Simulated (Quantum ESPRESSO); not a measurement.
# Cs$_{2}$KGaF$_{6}$: field gradients at the nuclei

```
Cs2GaKF6
1.0
    0.00000     4.57862     4.57862
    4.57862     0.00000     4.57862
    4.57862     4.57862     0.00000
K Cs Ga F
1 2 1 6
Cartesian
  4.57862   4.57862   4.57862
  2.28931   2.28931   2.28931
  6.86793   6.86793   6.86793
  0.00000   0.00000   0.00000
  7.21691   4.57862   4.57862
  1.94033   4.57862   4.57862
  4.57862   7.21691   4.57862
  4.57862   1.94033   4.57862
  4.57862   4.57862   7.21691
  4.57862   4.57862   1.94033
```
The geometry is a computed Materials Project entry, not a measured one. It is Cs2KGaF6 in Fm-3m; whether this form has been observed was not checked. Stability against distortions was not tested.

Convention: |Vzz| is the largest principal value, η_Q = (Vxx − Vyy)/Vzz, |C_Q| = |eQVzz/h|. Cores are frozen. Against all-electron runs on small test molecules, this scheme's |Vzz| missed by −6 to +4 % (−29 % in KF) on F. The structure is static (0 K, no zero-point motion).

Quadrupole moments taken as inputs (sizes, barn, from the tables of PySCF and pymatgen): ³⁹K 0.0585, ¹³³Cs 0.00343, ⁶⁹Ga 0.171.

Task: What do the calculations give at each independent site (field gradients by PBE PAW (JTH datasets; density from pw.x of a modified build of Quantum ESPRESSO, gradients reconstructed from it by a script), 22.5 Ha, k-mesh 4×4×4 through Γ)?

Result: 
```
site                         site symmetry  Vzz (a.u.)   η_Q  ∣C_Q∣ (MHz)
---------------------------  -------------  ----------  ----  -----------
K (atom 1)                            m-3m           0     –      0 (³⁹K)
Cs (atoms 2, 3)                       -43m           0     –    0 (¹³³Cs)
Ga (atom 4)                           m-3m           0     –     0 (⁶⁹Ga)
F (atoms 5, 6, 7, 8, 9, 10)            4mm       0.934  0.00            –
```
